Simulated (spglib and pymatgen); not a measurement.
HfCoSi in Pnma

Space group Pnma (No. 62); a = 6.348 Å, b = 3.855 Å, c = 7.003 Å, α = 90.00°, β = 90.00°, γ = 90.00°

```
atom  site  symmetry       x       y       z
----  ----  --------  ------  ------  ------
Hf      4c       .m.  0.0037  0.2500  0.6949
Co      4c       .m.  0.1509  0.2500  0.0655
Si      4c       .m.  0.2830  0.2500  0.3931
```

Q: Describe the stacking of atomic layers parallel to (110) and the surface mesh of an ideal cut.

A: Surface mesh 7.003 Å × 7.427 Å, angle 90.0°, area 52.01 Å². The stacking repeats (up to a lateral shift) every 3.295 Å. Layers (atoms within 0.1 Å grouped), per mesh:

| layer | height (Å) | atoms | gap to next (Å) |
|---|---|---|---|
| 1 | 0.01 | Hf2 | 0.50 |
| 2 | 0.51 | Co | 0.22 |
| 3 | 0.73 | Si | 0.22 |
| 4 | 0.94 | Si | 0.22 |
| 5 | 1.16 | Co | 0.50 |
| 6 | 1.66 | Hf2 | 0.50 |
| 7 | 2.16 | Co | 0.22 |
| 8 | 2.37 | Si | 0.22 |
| 9 | 2.59 | Si | 0.22 |
| 10 | 2.81 | Co | 0.50 |

Structure: Materials Project mp-1103227, relaxed with DFT. By spglib and pymatgen, symprec 0.01 Å.
